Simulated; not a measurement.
Defect: Sn vacancy in Ti2SnC (P6_3/mmc), neutral cell. Calculation: PBE, PAW (plane waves to 420 eV).

Settings: 72 host sites, the relaxed PBE lattice, a 2×2×1 k-point mesh through Γ, smearing 0.10 eV, spin-restricted, no image-charge correction. Energies are static. Forms of the defect that were not tried may lie lower.

Barriers: single points on a 3×3×2 k-point mesh shifted by half a step along c at the bands' geometries.

The step: a nearby Sn atom hops onto the vacant site; the atom moves 2.90 Å along (0.91, 0.91, 0.00) of the unit cell; the moving atom starts with neighbours 2 Sn at 3.04, 2 Sn at 3.25, Sn at 3.45; 2 Ti at 2.93, 2 Ti at 2.97, 2 Ti at 3.04 Å and ends with 2 Sn at 3.04, 2 Sn at 3.25, Sn at 3.45; 2 Ti at 2.93, 2 Ti at 2.97, 2 Ti at 3.04 Å.

Problem. Estimate the migration barrier of this step that PBE, PAW returns for this input.

Solution. 0.77 eV, the same both ways. At the saddle the moving atom has neighbours Sn at 2.81, Sn at 2.99; 2 Ti at 2.72, 4 Ti at 3.22 Å. The saddle point's order was not checked, and it lies on a symmetry element of the cell, where a band can be held.
